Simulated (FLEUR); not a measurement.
FLEUR MaX-8.1 runs on several systems. Levels: (1) DFT, PBE, all-electron FLAPW, scalar-relativistic valence; (2) DFT, PBE, spin-polarised, all-electron FLAPW, scalar-relativistic valence. Common settings: task = ground state, itmax = 100, minDistance = 0.0001 me/bohr^3, imix = Anderson (default), alpha = 0.05 (default), maxIterBroyd = 15 (default), precondParam = 0 (default).

One run each, counts alone. The counts of a restarted run leave out the earlier run.

```tsv
no.	system	kind	level	k_mesh	jspins	fermiSmearingEnergy	cell edges (Å)	k-points after symmetry	basis functions	bands	layout	iterations
1	a generated cell (prototype structure at a guessed volume, not a measured phase) of Cd3Mo (space group Pm-3m), 4 atoms	metal, bulk	(1)	7×7×7	1	0.004 Hartree	4.2×4.2×4.2	20	437	52	4 ranks	15
2	a generated cell (prototype structure at a guessed volume, not a measured phase) of FeMo (space group P1 as run), 2 atoms, spin-polarised from a ferromagnetic start	metal, bulk, spin-polarised	(2)	8×8×6	2	0.004 Hartree	2.7×2.7×3.6	196	124	24	4 ranks	41
3	a generated cell (prototype structure at a guessed volume, not a measured phase) of NaCoCl3 (space group Pm-3m) (NaCoCl3), 5 atoms, spin-polarised from a ferromagnetic start	compound, bulk, spin-polarised	(2)	3×3×3	2	0.004 Hartree	4.7×4.7×4.7	4	650	35	4 ranks	50
4	a generated cell (prototype structure at a guessed volume, not a measured phase) of Nb3Sb (space group Fm-3m), 4 atoms	compound, bulk	(1)	7×7×7	1	0.001 Hartree	5.0×5.0×5.0	20	477	42	4 ranks	19
5	a generated cell (prototype structure at a guessed volume, not a measured phase) of HfNb (space group Pm-3m), 2 atoms	metal, bulk	(1)	7×7×7	1	0.004 Hartree	3.5×3.5×3.5	20	251	30	4 ranks	16
6	a generated cell (prototype structure at a guessed volume, not a measured phase) of Pd2Ru (space group I4/mmm), 3 atoms	metal, bulk	(1)	7×7×7	1	0.004 Hartree	4.6×4.6×4.6	40	352	36	4 ranks	18
7	a generated cell (prototype structure at a guessed volume, not a measured phase) of NaTi (space group P1 as run), 2 atoms	metal, bulk	(1)	4×4×4	1	0.004 Hartree	3.7×3.7×3.7	36	284	17	4 ranks	15
8	a generated cell (prototype structure at a guessed volume, not a measured phase) of ScZn (space group P1 as run), 2 atoms	metal, bulk	(1)	6×6×6	1	0.004 Hartree	3.4×3.4×3.4	112	251	18	4 ranks	17
```

Changes, each made alone in every run:
A. maxIterBroyd: 15 (default) → 3
B. alpha: 0.05 (default) → 0.02
C. start: atoms (default) → density at a loose distance

Task: Where does each change help in iterations, and where does it hurt (bar: 25 % and three or more)?

Result: 
- A helps for no system and costs for 1, 4, 5, 6, 7, 8; not converged: 2, 3. Ratios by kind (metal, bulk: 1.9 to 3.1).
- B helps for no system and costs for 1, 5; within the bar: 2, 4, 6, 7, 8; not converged: 3. Ratios by kind (metal, bulk: 1.1 to 1.3).
- C helps for 1, 2, 3, 4, 5, 6, 7, 8 and costs for no system. Ratios by kind (metal, bulk: 0.39 to 0.60).

```tsv
no.	before	A (ratio)	B (ratio)	C (ratio)
1	15	47 (3.1)	19 (1.3)	8 (0.53)
2	41	not converged	48 (1.2)	14 (0.34)
3	50	not converged	not converged	10 (0.20)
4	19	31 (1.6)	21 (1.1)	9 (0.47)
5	16	49 (3.1)	21 (1.3)	8 (0.50)
6	18	56 (3.1)	19 (1.1)	7 (0.39)
7	15	29 (1.9)	18 (1.2)	9 (0.60)
8	17	37 (2.2)	19 (1.1)	7 (0.41)
```

Pairs with a ratio agree in their result (bars such as 1.0 meV/atom in energy, 0.020 μB/atom in magnetization size).
